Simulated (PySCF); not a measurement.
Gas-phase reaction: 2 LiH + 2 O = Li2(OH)2

Computed with PySCF (xtb for GFN2) and rigid-rotor harmonic-oscillator thermochemistry at 1 bar. Table values come from the NASA 1993 polynomials. After a fit of one offset per element over all species, the range-separated, M06-2X, PBE0/def2-QZVP and CCSD(T)/def2-TZVPP enthalpies, where run, lie to one side of the table for Li2(OH)2 (-30 kJ/mol): a fault of the table's entry, another state or a shared error of the levels is possible; this was not checked at source. † marks an energy on the PBE0/def2-TZVP geometry and frequencies; other levels use their own. MP2 and CCSD(T) freeze the core. Open shells (unrestricted): O (multiplicity 3); the rest are closed-shell singlets. GFN2 has no spin-polarisation term. Spin-orbit splitting is ignored; it lowers the true energy and changes the entropy of O. For Li the outer core is correlated in a valence basis, which is rough. MP2 isn't extrapolated to the basis-set limit. CCSD(T) isn't extrapolated to the basis-set limit. The table's entry may be an old estimate for LiH, Li2(OH)2 (not checked at source).

```
level               ΔH°(298 K), kJ
------------------  --------------
table                      -1490.9
BLYP/def2-TZVP†            -1485.6
CCSD(T)/def2-SVP†          -1402.4
GFN2-xTB                       [?]
M06-2X/def2-TZVP†              [?]
MP2/def2-SVP†              -1479.7
PBE/def2-TZVP†             -1528.6
LDA/def2-TZVP†                 [?]
ωB97M-V/def2-TZVP†         -1473.3
ωB97X-V/def2-TZVP†             [?]
```

**Question.** Complete the blanks.

**Answer.** 
- GFN2-xTB, ΔH°(298 K), kJ: -1791.4
- M06-2X/def2-TZVP†, ΔH°(298 K), kJ: -1511.4
- LDA/def2-TZVP†, ΔH°(298 K), kJ: -1738.2
- ωB97X-V/def2-TZVP†, ΔH°(298 K), kJ: -1470.7
